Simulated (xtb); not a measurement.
C2H6As, doublet, at a GFN2-xTB geometry. Base run: xtb with GFN2-xTB.

Here is a job for xtb.
```
$ xtb mol.xyz --gfn 2 --uhf 1 --json

# file mol.xyz
9

C      1.43165747    -0.26662666     0.83562543
As     0.01549836     0.11970649    -0.48591476
C     -1.48306720    -0.13045273     0.77620648
H      1.31454001    -1.27079246     1.24207516
H      2.41716250    -0.19510628     0.38106464
H      1.38575203     0.43815420     1.66535037
H     -1.47667013    -1.14038904     1.18517416
H     -2.43831371     0.03173823     0.28208196
H     -1.40545812     0.56855762     1.60844936
```

Each row names what was changed in the base input (with any setting that the change needs).

| change | ΔE vs base (kcal/mol) | dipole (D) | G_solv (kcal/mol) | SCF cycles |
|---|---|---|---|---|
| base | 0.000 | 1.68 | - | 10 |
| gbsa = methanol | -2.92 | 1.68 | -2.92 | 10 |
| etemp = 5000 | -1.28 | 1.74 | - | 10 |
| alpb = acetonitrile | -3.04 | 1.68 | -3.04 | 10 |
| acc = 0.0001 | 0.000 | 1.68 | - | 15 |

ALPB and GBSA are two models with their own fitted parameters for each solvent, which aren't always the measured dielectric constant.
